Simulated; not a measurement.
BCl, SMILES `[B]Cl` (lower singlet) (charge 0, multiplicity 1). This singlet lies 2.52 eV below the relaxed triplet at the level composite: frozen-core CCSD(T) with HF/cc-pV5Z and the correlation energy extrapolated as X^-3 from cc-pVQZ and cc-pV5Z, plus CCSDT(Q) minus CCSD(T) in cc-pVTZ // B3LYP-D3(BJ)/def2-TZVP.

Z-matrix (Å, degrees):
```
B
Cl 1 1.7215
```
Charge 0, spin multiplicity 1.

The restricted HF start is unstable towards unrestricted orbitals.

Q: Give the natural occupations of the active orbitals, the CASSCF energy and the corrected energy for frozen-core fic-MRCISD+Q@CASSCF(8e,7o)/cc-pVTZ // B3LYP-D3(BJ)/def2-TZVP run with an electronic-structure code.

A: 
```yaml
natural_occupations: 1.99, 1.99, 1.98, 1.88, 0.07, 0.07, 0.02
CASSCF energy: -484.2164 Ha
corrected_energy: -484.4567 Ha
weight_of_the_reference: 0.922
```
